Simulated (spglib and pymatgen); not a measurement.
```
CELL_PARAMETERS angstrom
      3.31007     0.00000     0.00000
     -1.65504     2.86660     0.00000
      0.00000     0.00000    14.77339
ATOMIC_POSITIONS crystal
  Hf 0.66667 0.33333 0.58226
  Hf 0.33333 0.66667 0.41774
  Hf 0.33333 0.66667 0.08226
  Hf 0.66667 0.33333 0.91774
  In 0.66667 0.33333 0.25000
  In 0.33333 0.66667 0.75000
  C  0.00000 0.00000 0.50000
  C  0.00000 0.00000 0.00000
```

Q: Compute the reciprocal basis b1, b2, b3 (a_i·b_j = 2π δ_ij).

A: rows in 1/Å:
```
1.8982  1.0959  0.0000
0.0000  2.1919  0.0000
0.0000  0.0000  0.4253
```

Zone volume 1.770 Å⁻³.

Q: Reduce the Γ-centred 12×12×4 Monkhorst–Pack mesh by symmetry and time reversal: how many points are left?

A: 57 of 576.

Q: Give a standard band path and its points in this reciprocal basis.

A: One answer among several that fit: the path of Hinuma et al. (seekpath, lattice type hP2): Γ–M, M–K, K–Γ, Γ–A, A–L, L–H, H–A, L–M, H–K.

```json
[
 {"point": "Γ", "k1": "0.0000", "k2": "0.0000", "k3": "0.0000"},
 {"point": "M", "k1": "0.5000", "k2": "0.0000", "k3": "0.0000"},
 {"point": "K", "k1": "0.3333", "k2": "0.3333", "k3": "0.0000"},
 {"point": "A", "k1": "0.0000", "k2": "0.0000", "k3": "0.5000"},
 {"point": "L", "k1": "0.5000", "k2": "0.0000", "k3": "0.5000"},
 {"point": "H", "k1": "0.3333", "k2": "0.3333", "k3": "0.5000"}
]
```

Structure: Materials Project mp-22156, relaxed with DFT. (spglib and pymatgen; tolerance 0.01 Å.)
